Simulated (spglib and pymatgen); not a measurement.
Simulated powder pattern, Co Kα, λ = 1.79026 Å (kinematic, ideal powder, no thermal factors, no anomalous dispersion; the 14 strongest lines at most, above 1 %, up to 2θ = 90°):

```csv
2θ (°),I/Imax (%)
31.48,98
31.52,100
34.13,32
37.68,37
51.74,53
54.30,12
54.40,12
59.44,13
59.47,14
64.15,19
64.22,19
80.46,6.9
84.74,9.1
84.81,9.4
```

Which structure gives this pattern?
A) LiHS, Pmc2₁ (No. 26), a = 6.1011 Å, b = 3.9234 Å, c = 7.8328 Å, α = β = γ = 90.00°
B) Li2H6Pt, Fm-3m (No. 225), a = b = c = 6.6498 Å, α = β = γ = 90.00°
C) RbHS, P2₁/m (No. 11), a = 4.5846 Å, b = 5.1452 Å, c = 6.8999 Å, α = γ = 90.00°, β = 101.59°
D) Li2SiS3, Cmc2₁ (No. 36), a = 11.6300 Å, b = 6.7442 Å, c = 5.9639 Å, α = β = γ = 90.00°

A, LiHS, Pmc2₁ (No. 26), a = 6.1011 Å, b = 3.9234 Å, c = 7.8328 Å, α = β = γ = 90.00°

Other candidates: Li2H6Pt, DFT-relaxed, Materials Project mp-1078552; Li2SiS3, DFT-relaxed, Materials Project mp-1210789; RbHS, DFT-relaxed, Materials Project mp-696804.

Structure: Materials Project mp-644419, relaxed with DFT. By spglib and pymatgen, symprec 0.01 Å.
